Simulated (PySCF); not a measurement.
Gas-phase reaction: BCl₃.NH₃ + 2 BH₂ = 2 BH₃ + BCl₃ + NH

Method: PySCF energies plus ideal-gas RRHO corrections (1 bar). S°(298 K) at PBE0/def2-TZVP differs from the NASA 1993 table for BH₂ (+14 J/mol/K); whether the harmonic model or the table's entry is off was not settled. † marks an energy on the PBE0/def2-TZVP geometry and frequencies; other levels use their own. MP2 and CCSD(T) freeze the core. Open shells (unrestricted): BH₂ (multiplicity 2), NH (multiplicity 3); the rest are closed-shell singlets. Adducts (BCl₃.NH₃) have no counterpoise correction, and HF, PBE, BLYP, B3LYP and PBE0 lack dispersion. BCl₃.NH₃: computed as isolated molecules; such fragments, hydroxides, amides, oligomers or adducts are transient or little studied in the gas. MP2 isn't extrapolated to the basis-set limit; its ΔH°(298 K) is 66.4 kJ in def2-SVP and 79.7 kJ in def2-TZVPP. CCSD(T) isn't extrapolated to the basis-set limit; its ΔH°(298 K) is 32.1 kJ in def2-SVP and 44.2 kJ in def2-TZVPP. The harmonic model lacks anharmonicity and excited electronic states, which grow with temperature; levels with a mode under 35 cm⁻¹ are left out. Internal rotation in BCl₃.NH₃ is treated as a harmonic vibration of one conformer, which makes the entropy rough.

| level | ΔE electronic, kJ | ΔH°(298 K), kJ | ΔS°(298 K), J/K | ΔG°(2000 K), kJ |
|---|---|---|---|---|
| CCSD(T)/def2-SVP† | 55 | 32 | 128 | -212 |
| HF/def2-TZVP† | -30 | -53 | 128 | -296 |
| MP2/def2-SVP† | 89 | 66 | 128 | -177 |
| MP2/def2-TZVPP† | 102 | 80 | 128 | -164 |
| PBE0/def2-QZVP† | 91 | 68 | 128 | -176 |
| PBE0/def2-TZVP | 87 | 65 | 128 | -179 |
ΔH° is lowest at HF/def2-TZVP† and highest at MP2/def2-TZVPP†. No reference value is set beside these.
